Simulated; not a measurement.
A self-consistent single point of LiF (Fm-3m, 2 atoms in the cell) with the unnamed code.

Level of theory: HSE06, default PAW files made with PBE (plane waves; the unnamed code).

```yaml
crystal:
  lattice:
    - [0.00000, 2.03437, 2.03437]
    - [2.03437, 0.00000, 2.03437]
    - [2.03437, 2.03437, 0.00000]
  atoms:
    - { symbol: Li, position: [0.00000, 0.00000, 0.00000] }
    - { symbol: F, position: [0.50000, 0.50000, 0.50000] }
```

Reference input (self-consistent single point, DFT, PBE0, plane waves, default PAW files made with PBE): basis.ecutwfc = 30.9 Ry; kpoints.mp_grid.grid = 12 12 12; hamiltonian.xc = pbe0; hamiltonian.pseudopotentials = {kind: paw} (the program's default PAW files); scf.occupations.method = fermi_dirac; scf.occupations.width = 0.0037 Ry. This run's input differs from it in these lines:

Input for the unnamed code:
```diff
@@ -14,3 +14,3 @@
 hamiltonian:
-  xc: pbe0
+  xc: hse06
   pseudopotentials:
```

The program printed (abridged):

```
   [... inner SCF lines left out ...]
SCF 1 stopped early in 2 iterations: F = -1016.170525 eV  dr2 = 6.06e-6
Functional: x = pbe(κ = 0.804, μ = 0.2195149727645171) + 0.25 (exact − pbe) at short range (hse, ω = 0.20786987370883472 Å⁻¹), c = pbe(β = 0.06672455060314922); HSE06 as pw.x's `hse` composes it (authors' and Libxc's form: `xc: wpbeh`)
Exchange kernel: α = 0.2500, screened, ω = 0.2079 Å⁻¹, Wigner–Seitz truncation, v(0) = 1046.9321 eV·Å³, q-mesh 12×12×12, nearest image of the exchange supercell L = 34.52 Å, pair-density grid 12×12×12, without the augmentation charges, whose [...]
SCF 2 stopped early in 7 iterations: F = -1016.112018 eV  dr2 = 3.06e-7
hybrid outer 1: dexx = +2.594e-3 eV, tail = 3.93e-6 eV
Exchange kernel: α = 0.2500, screened, ω = 0.2079 Å⁻¹, Wigner–Seitz truncation, v(0) = 1046.9321 eV·Å³, q-mesh 12×12×12, nearest image of the exchange supercell L = 34.52 Å, pair-density grid 12×12×12, without the augmentation charges, whose [...]
SCF 3 converged in 3 iterations: F = -1016.112122 eV  dr2 = 2.56e-9
hybrid outer 2: dexx = +7.221e-8 eV, tail = 7.10e-9 eV, Δε = 1.23e-3 eV (about 5.61e-5 eV left of the loop's levels)
hybrid SCF converged: 2 outer / 10 inner (+2 warm-up), last move |dexx| = 7.22e-8 eV, tail = 7.10e-9 eV
Stability not checked (fock_operator)
Free energy (F): -1016.112122 eV
Frozen-core exchange: fock
Internal energy: -1016.112122 eV  (E = F + TS)
E sigma→0 (E₀):  -1016.112122 eV
Fermi energy:    4.709340 eV
--- Forces (eV/Å), atoms counted from 1 ---
  atom   1  Li    -0.00000000     0.00000000     0.00000000
  atom   2  F      0.00000000    -0.00000000     0.00000000
--- Stress (GPa, compression-positive) ---
       -2.884000      -0.000000       0.000000
       -0.000000      -2.884000       0.000000
       -0.000000      -0.000000      -2.884000
  P = ⅓ Tr σ = -2.8840 GPa (-28.840 kbar)
  The stress holds the Pulay correction. Without it, at fixed plane waves, as pw.x and ABINIT print it: P = -3.2084 GPa
```

The run converged, with 12 iterations in all over 3 SCF loops. Against the reference run the pressure goes from -2.99 to -2.88 GPa and the gap on the mesh goes from 11.874 to 11.11 eV.

The starting cell comes from a database of computed structures (which also holds hypothetical and non-ambient phases and stackings), without a prior relaxation at this level. Its lattice was rescaled by a random factor within 2.5 % of one. The unnamed code's pressure includes its estimate of the finite-basis (Pulay) stress.

Cost on one core of a shared machine: roughly 2 min.
